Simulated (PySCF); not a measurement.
Gas-phase reaction: 2 BI3 + 2 F ⇌ 3 I2 + 2 BF

Computed with PySCF and rigid-rotor harmonic-oscillator thermochemistry at 1 bar. † marks an energy on the PBE0/def2-TZVP geometry and frequencies. Open shells (unrestricted): F (multiplicity 2); the rest are closed-shell singlets. Spin-orbit splitting is ignored; it lowers the true energy and changes the entropy of F. B3LYP is the form with VWN-RPA correlation. I: scalar-relativistic def2 core potential, no spin-orbit coupling.

PBE/def2-TZVP† gives ΔH°(298 K) = -207 kJ.

Task: What do B3LYP/def2-TZVP†, ωB97M-V/def2-TZVP†, LDA/def2-TZVP† give?

Result: B3LYP/def2-TZVP†: -252 kJ; ωB97M-V/def2-TZVP†: -222 kJ; LDA/def2-TZVP†: -237 kJ. For scale, ΔH°(298 K) is -207 kJ at this level, -222 kJ at ωB97M-V/def2-TZVP†, and runs from -298 to -35 kJ over the 18 levels computed.
